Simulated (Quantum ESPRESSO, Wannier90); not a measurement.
AlFe3C (anti-perovskite), plane waves to Wannier functions

```xyz
5
Lattice="3.7898 0.0000 0.0000 0.0000 3.7898 0.0000 0.0000 0.0000 3.7898" Properties=species:S:1:pos:R:3 pbc="T T T"
Al     0.0000     0.0000     0.0000
Fe     0.0000     1.8949     1.8949
Fe     1.8949     0.0000     1.8949
Fe     1.8949     1.8949     0.0000
C      1.8949     1.8949     1.8949
```
Starting moments (μB, in the order of the record's atoms Al Fe Fe Fe C): 0.0 4.0 4.0 4.0 0.0.

Materials Project entry mp-22793; symmetrised, unrelaxed at this level. Not found in the COD (Crystallography Open Database) copy used; not checked further. Level: PBEsol, spinors with spin-orbit coupling, ferromagnetic start along z; pw.x of Quantum ESPRESSO at 72 Ry with PseudoDojo potentials, 4×4×4 k-points, Wannier90. Density: 12×12×12 mesh, cold smearing 0.01 Ry. Only the ferromagnetic state was computed; other magnetic orders were not tried.

A tight-binding model is made by disentanglement and projection with no localisation steps (num_iter = 0), so the 70 orbitals stay atom-like: hydrogen-like Al: s;p; Fe: s;p;d; C: s;p, axes along x, y, z; frozen window up to 3.00 eV relative to the Fermi level. It follows pw.x to 8.7 meV rms for states up to 1.0 eV relative to the Fermi level. Matrix elements depend on this choice of orbitals and windows.

The 30 largest hoppings ⟨m,0|H|n,R⟩ between different sites (one of each Hermitian pair; signs follow the real orbitals' lobes; the list may end inside a set of equal values):

| m | n | R | distance of the centres (Å) | t (eV) | Im t (eV) |
|---|---|---|---|---|---|
| C5 pz↑ | Fe4 pz↑ | 0 0 0 | 1.89 | 3.962 | 0.000 |
| C5 pz↑ | Fe4 pz↑ | 0 0 1 | 1.89 | 3.962 | 0.000 |
| C5 py↑ | Fe3 py↑ | 0 1 0 | 1.89 | 3.962 | 0.000 |
| C5 py↑ | Fe3 py↑ | 0 0 0 | 1.89 | 3.962 | 0.000 |
| C5 px↑ | Fe2 px↑ | 0 0 0 | 1.89 | 3.961 | 0.000 |
| C5 px↑ | Fe2 px↑ | 1 0 0 | 1.89 | 3.961 | 0.000 |
| C5 px↓ | Fe2 px↓ | 0 0 0 | 1.89 | 3.897 | 0.000 |
| C5 px↓ | Fe2 px↓ | 1 0 0 | 1.89 | 3.897 | 0.000 |
| C5 py↓ | Fe3 py↓ | 0 0 0 | 1.89 | 3.897 | 0.000 |
| C5 py↓ | Fe3 py↓ | 0 1 0 | 1.90 | 3.897 | 0.000 |
| C5 pz↓ | Fe4 pz↓ | 0 0 1 | 1.89 | 3.897 | 0.000 |
| C5 pz↓ | Fe4 pz↓ | 0 0 0 | 1.90 | 3.897 | 0.000 |
| C5 s↑ | Fe4 pz↑ | 0 0 0 | 1.89 | -3.582 | 0.000 |
| C5 s↑ | Fe4 pz↑ | 0 0 1 | 1.89 | 3.582 | 0.000 |
| C5 s↑ | Fe3 py↑ | 0 1 0 | 1.89 | 3.581 | 0.000 |
| C5 s↑ | Fe3 py↑ | 0 0 0 | 1.89 | -3.581 | 0.000 |
| C5 s↑ | Fe2 px↑ | 0 0 0 | 1.89 | -3.581 | 0.000 |
| C5 s↑ | Fe2 px↑ | 1 0 0 | 1.89 | 3.581 | 0.000 |
| C5 s↓ | Fe4 pz↓ | 0 0 1 | 1.89 | 3.570 | 0.001 |
| C5 s↓ | Fe3 py↓ | 0 0 0 | 1.89 | -3.570 | 0.000 |
| C5 s↓ | Fe2 px↓ | 1 0 0 | 1.89 | 3.569 | 0.000 |
| C5 s↓ | Fe2 px↓ | 0 0 0 | 1.89 | -3.569 | 0.000 |
| C5 s↓ | Fe3 py↓ | 0 1 0 | 1.90 | 3.568 | 0.000 |
| C5 s↓ | Fe4 pz↓ | 0 0 0 | 1.90 | -3.568 | 0.001 |
| C5 pz↑ | Fe4 s↑ | 0 0 1 | 1.89 | -2.964 | 0.000 |
| C5 pz↑ | Fe4 s↑ | 0 0 0 | 1.89 | 2.964 | 0.000 |
| C5 py↑ | Fe3 s↑ | 0 0 0 | 1.89 | 2.962 | 0.000 |
| C5 py↑ | Fe3 s↑ | 0 1 0 | 1.89 | -2.962 | 0.000 |
| C5 px↑ | Fe2 s↑ | 1 0 0 | 1.89 | -2.961 | 0.000 |
| C5 px↑ | Fe2 s↑ | 0 0 0 | 1.89 | 2.961 | 0.000 |
